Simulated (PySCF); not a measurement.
Gas-phase reaction: 4 GeHCl₃ + 2 C₃H₄ (propyne) + HCl ⇌ 4 GeHCl + 3 CH₃CCl₃

Method: PySCF energies (xtb for GFN2) plus ideal-gas RRHO corrections (1 bar). † marks an energy on the PBE0/def2-TZVP geometry and frequencies; other levels use their own. All species are closed-shell singlets. Ge: all electrons, no relativistic terms. GeHCl: computed as isolated molecules; such fragments, hydroxides, amides, oligomers or adducts are transient or little studied in the gas.

```json
[
 {"level": "GFN2-xTB", "ΔH°(298 K), kJ": "509"},
 {"level": "HF/def2-TZVP†", "ΔH°(298 K), kJ": "(withheld)"},
 {"level": "M06-2X/def2-TZVP†", "ΔH°(298 K), kJ": "(withheld)"},
 {"level": "PBE0/def2-QZVP†", "ΔH°(298 K), kJ": "917"},
 {"level": "LDA/def2-TZVP†", "ΔH°(298 K), kJ": "809"}
]
```

**Question.** Fill in the missing entries.

**Answer.** 
- HF/def2-TZVP†, ΔH°(298 K), kJ: 1113
- M06-2X/def2-TZVP†, ΔH°(298 K), kJ: 1016
